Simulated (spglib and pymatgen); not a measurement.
Space group C2/m (No. 12); a = 13.4198 Å, b = 3.4242 Å, c = 6.1660 Å, α = 90.00°, β = 115.83°, γ = 90.00°

| atom | site | symmetry | x | y | z |
|---|---|---|---|---|---|
| V | 4i | m | 0.2552 | 0.0000 | 0.3232 |
| V | 2a | 2/m | 0.0000 | 0.0000 | 0.0000 |
| Se | 4i | m | 0.3582 | 0.0000 | 0.0168 |
| Se | 4i | m | 0.1092 | 0.0000 | 0.4550 |

Task: Expand the sites to the full conventional cell.

Result: 14 atoms, in fractional coordinates:

| atom | x | y | z |
|---|---|---|---|
| V | 0.2448 | 0.5000 | 0.6768 |
| V | 0.2552 | 0.0000 | 0.3232 |
| V | 0.7448 | 0.0000 | 0.6768 |
| V | 0.7552 | 0.5000 | 0.3232 |
| V | 0.0000 | 0.0000 | 0.0000 |
| V | 0.5000 | 0.5000 | 0.0000 |
| Se | 0.1418 | 0.5000 | 0.9832 |
| Se | 0.3582 | 0.0000 | 0.0168 |
| Se | 0.6418 | 0.0000 | 0.9832 |
| Se | 0.8582 | 0.5000 | 0.0168 |
| Se | 0.1092 | 0.0000 | 0.4550 |
| Se | 0.3908 | 0.5000 | 0.5450 |
| Se | 0.6092 | 0.5000 | 0.4550 |
| Se | 0.8908 | 0.0000 | 0.5450 |

Structure: Materials Project mp-22700, relaxed with DFT. (spglib and pymatgen; tolerance 0.01 Å.)
